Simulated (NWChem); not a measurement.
System meant: CH₅BO₂S; SMILES O(B(O)S)C

Input file for NWChem:

```
start job
memory heap 200 mb stack 900 mb global 1100 mb
geometry units angstroms noautoz
  B     -0.597214    -0.088603     0.048467
  O     -1.845653    -0.601227     0.195685
  H     -1.903519    -1.552558     0.090690
  O     -0.466284     1.248586     0.189202
  C      0.751909     1.928849     0.066086
  H      1.192459     1.799419    -0.937808
  H      0.567052     3.000166     0.227548
  H      1.488405     1.586492     0.813776
  S      0.905984    -1.093962    -0.326624
  H      0.300625    -2.298514    -0.370175
end
basis spherical
  B library def2-svp
  O library def2-svp
  H library def2-svp
  C library def2-svp
  S library def2-svp
end
dft
  odft
  mult 2
  xc b3lyp
  iterations 150
  mulliken
end
task dft energy
```

End of the output:

```
 Summary of "ao basis" -> "" (spherical)
 ------------------------------------------------------------------------------
       Tag                 Description            Shells   Functions and Types
 ---------------- ------------------------------  ------  ---------------------
 B                          def2-svp                 6       14   3s2p1d
 O                          def2-svp                 6       14   3s2p1d
 H                          def2-svp                 3        5   2s1p
 C                          def2-svp                 6       14   3s2p1d
 S                          def2-svp                 8       18   4s3p1d

                                 NWChem DFT Module
                                 -----------------

 Summary of "ao basis" -> "ao basis" (spherical)
 ------------------------------------------------------------------------------
       Tag                 Description            Shells   Functions and Types
 ---------------- ------------------------------  ------  ---------------------
 B                          def2-svp                 6       14   3s2p1d
 O                          def2-svp                 6       14   3s2p1d
 H                          def2-svp                 3        5   2s1p
 C                          def2-svp                 6       14   3s2p1d
 S                          def2-svp                 8       18   4s3p1d

      Symmetry analysis of basis
      --------------------------

        a'         70
        a"         29

  number of electrons :                   48
  multiplicity        :                    2
 ------------------------------------------------------------------------
  no. of electrons and multiplicity not compatible                  48
 ------------------------------------------------------------------------
 ------------------------------------------------------------------------
  current input line :
    29: task dft energy
 ------------------------------------------------------------------------
 ------------------------------------------------------------------------
 There is an error in the input file
 ------------------------------------------------------------------------
 For more information see the NWChem manual at https://nwchemgit.github.io

0: no. of electrons and multiplicity not compatible:Received an Error in Communication
```

Task: Find the fault in this run and fix the input.

Result: The program refused the input. Cause: the multiplicity doesn't fit the number of electrons (an even count wants an odd multiplicity, and the reverse). This input runs:
```
start job
memory heap 200 mb stack 900 mb global 1100 mb
geometry units angstroms noautoz
  B     -0.597214    -0.088603     0.048467
  O     -1.845653    -0.601227     0.195685
  H     -1.903519    -1.552558     0.090690
  O     -0.466284     1.248586     0.189202
  C      0.751909     1.928849     0.066086
  H      1.192459     1.799419    -0.937808
  H      0.567052     3.000166     0.227548
  H      1.488405     1.586492     0.813776
  S      0.905984    -1.093962    -0.326624
  H      0.300625    -2.298514    -0.370175
end
basis spherical
  * library def2-svp
end
dft
  xc b3lyp
  iterations 150
  mulliken
end
task dft energy
```
It converges to -614.46071 Ha (B3LYP/def2-SVP).
